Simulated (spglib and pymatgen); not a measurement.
Space group Fm-3m (No. 225); a = b = c = 8.691 Å, α = β = γ = 90.00°

```json
[
 {"atom": "Rb", "site": "8c", "symmetry": "-43m", "x": "0.2500", "y": "0.2500", "z": "0.2500"},
 {"atom": "Li", "site": "4b", "symmetry": "m-3m", "x": "0.5000", "y": "0.5000", "z": "0.5000"},
 {"atom": "Tl", "site": "4a", "symmetry": "m-3m", "x": "0.0000", "y": "0.0000", "z": "0.0000"},
 {"atom": "F", "site": "24e", "symmetry": "4m.m", "x": "0.0000", "y": "0.0000", "z": "0.2537"}
]
```

List the spots of the zero-order Laue zone for the beam along [011].

one of each Friedel pair, out to 0.60 1/Å (kinematic intensities, thin crystal, no double diffraction; above 0.5 % of the strongest):

```csv
hkl,g (1/Å),d (Å),I (%)
1 1 -1,0.199,5.018,12
1 -1 1,0.199,5.018,12
0 2 -2,0.325,3.073,55
3 1 -1,0.382,2.621,8.7
3 -1 1,0.382,2.621,8.7
2 2 -2,0.399,2.509,17
2 -2 2,0.399,2.509,17
400,0.460,2.173,100
1 3 -3,0.502,1.994,6.7
1 -3 3,0.502,1.994,6.7
4 2 -2,0.564,1.774,21
4 -2 2,0.564,1.774,21
5 1 -1,0.598,1.673,4.0
5 -1 1,0.598,1.673,4.0
3 3 -3,0.598,1.673,5.5
3 -3 3,0.598,1.673,5.5
```

Structure: Materials Project mp-1113693, relaxed with DFT. By spglib and pymatgen, symprec 0.01 Å.
